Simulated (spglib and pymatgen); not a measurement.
# Mn₂GeO₄ in Imma

Space group Imma (No. 74); a = 6.1180 Å, b = 12.2943 Å, c = 8.8860 Å, α = 90.00°, β = 90.00°, γ = 90.00°

| atom | site | symmetry | x | y | z |
|---|---|---|---|---|---|
| Mn | 4a | 2/m.. | 0.0000 | 0.0000 | 0.0000 |
| Mn | 4e | mm2 | 0.0000 | 0.7500 | 0.0321 |
| Mn | 8g | .2. | 0.2500 | 0.1270 | 0.2500 |
| Ge | 8h | m.. | 0.0000 | 0.1190 | 0.6161 |
| O | 16j | 1 | 0.2423 | 0.1231 | 0.5046 |
| O | 8h | m.. | 0.0000 | 0.0080 | 0.7460 |
| O | 4e | mm2 | 0.0000 | 0.2500 | 0.2139 |
| O | 4e | mm2 | 0.0000 | 0.2500 | 0.7196 |

Q: What layers does a cut along (100) meet, and what is the surface unit cell?

A: Surface mesh 8.886 Å × 12.294 Å, angle 90.0°, area 109.25 Å². The stacking repeats (up to a lateral shift) every 3.059 Å. Layers (atoms within 0.1 Å grouped), per mesh:

| layer | height (Å) | atoms | formal charge | gap to next (Å) |
|---|---|---|---|---|
| 1 | 0.05 | O8 Mn4 | -8 | 1.53 |
| 2 | 1.58 | Ge4 Mn4 O8 | +8 | 1.53 |

With formal charges Mn +2, Ge +4, O -2: every repeat unit of whole layers carries a dipole, Tasker type III (polar); the ideal cut needs charge compensation.

Structure: Materials Project mp-22781, relaxed with DFT. By spglib and pymatgen, symprec 0.01 Å.
